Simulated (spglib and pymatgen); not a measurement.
Space group P222₁ (No. 17); a = 6.985 Å, b = 7.145 Å, c = 9.957 Å, α = 90.00°, β = 90.00°, γ = 90.00°

```csv
atom,site,symmetry,x,y,z
Ta,2d,.2.,0.5000,0.2343,0.7500
Cr,2a,2..,0.2550,0.0000,0.0000
Cr,2b,2..,0.7455,0.5000,0.5000
Cr,2c,.2.,0.0000,0.2482,0.7500
Cu,4e,1,0.2343,0.2596,0.3762
S,4e,1,0.2421,0.0031,0.7567
S,4e,1,0.4929,0.7500,0.0035
S,4e,1,0.2494,0.5174,0.2427
S,4e,1,0.0266,0.7508,0.0097
```

Primitive lattice vectors (Å):
```
6.9848  0.0000  0.0000
0.0000  7.1451  0.0000
0.0000  0.0000  9.9567
```

Question: Compute the reciprocal basis b1, b2, b3 (a_i·b_j = 2π δ_ij).

Answer: rows in 1/Å:
```
0.8996  0.0000  0.0000
0.0000  0.8794  0.0000
0.0000  0.0000  0.6311
```

Zone volume 0.4992 Å⁻³.

Question: How many irreducible k-points remain of a Γ-centred 4×4×4 mesh, with time reversal?

Answer: 27 of 64.

Structure: Materials Project mp-1239167, relaxed with DFT. (spglib and pymatgen; tolerance 0.01 Å.)
